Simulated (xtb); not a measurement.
C₅H₆O₂, SMILES O([C@@H]1C=CO1)C=C. All values are semi-empirical tight-binding results from xtb (GFN2-xTB unless named), good for trends rather than for accurate numbers. Coordinates come from a GFN2-xTB optimisation. The structure was generated by enumeration; whether it is a known compound was not checked. The values are those of a single conformer.

Computed properties:
| Item | Value |
|---|---|
| orbital gap | 4.65 eV |
| dipole moment | 1.15 D |
| zero-point energy | 61.1 kcal/mol |
| G − E(el) at 298.15 K (modified RRHO) | 41.8 kcal/mol |
| static polarisability (D4 model) | 65.9 bohr³ |
| solvation energy, GFN2-xTB/ALPB(water) | -1.9 kcal/mol |
| solvation energy, GFN2-xTB/ALPB(ether) | -6.5 kcal/mol |

### Question
Give the IR lines (harmonic; lines under 4 % of the strongest left out, lines within 3 cm⁻¹ merged). (An estimate is asked for; the answer gives what the named calculation found.)

### Answer
ν (cm⁻¹): 621 (w), 660 (w), 843 (w), 902 (s), 914 (w), 956 (w), 987 (m), 992 (m), 1027 (m), 1052 (m), 1129 (w), 1152 (vs), 1214 (m), 1234 (s), 1277 (w), 1306 (w), 1394 (w), 1636 (w), 1709 (vs), 2865 (m), 3077 (w), 3149 (w), 3165 (w) (against the strongest line: vs over 80 %, s over 45 %, m over 15 %, w over 4 %, vw less)
